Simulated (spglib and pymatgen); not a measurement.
La$_{3}$Ir structure problem

Space group Pnma (No. 62); a = 7.3900 Å, b = 10.2425 Å, c = 6.7258 Å, α = β = γ = 90.00°

```tsv
atom	site	symmetry	x	y	z
La	8d	1	0.1596	0.0688	0.1755
La	4c	.m.	0.0488	0.2500	0.6475
Ir	4c	.m.	0.3751	0.2500	0.4346
```

Task: Compute the powder pattern for Fe Kα radiation (λ = 1.93735 Å).

Result: Simulated powder pattern, Fe Kα, λ = 1.93735 Å (kinematic, ideal powder, no thermal factors, no anomalous dispersion; the 30 strongest lines at most, above 1 %, up to 2θ = 90°):

```csv
2θ (°),I/Imax (%),hkl
19.84,16,(011)
21.81,31,(020)
22.46,32,(101)
25.01,44,(111)
36.57,26,(211)
36.90,11,(102)
37.11,52,(031)
37.72,24,(220)
38.57,100,(112)
40.26,74,(131)
40.31,23,(022)
41.45,88,(221)
43.27,32,(122)
44.46,19,(040)
45.45,53,(230)
47.26,36,(212)
49.52,30,(301)
50.85,21,(311)
57.67,13,(241)
58.62,28,(123)
60.71,12,(203)
60.77,16,(331)
64.45,14,(133)
65.88,12,(401)
69.14,20,(060)
69.36,27,(152)
72.43,16,(104)
73.19,12,(430)
75.56,16,(252)
89.70,12,(361)+(423)
```

Coordinates from mp-1188506 of the Materials Project (computed, not measured). (spglib and pymatgen; tolerance 0.01 Å.)
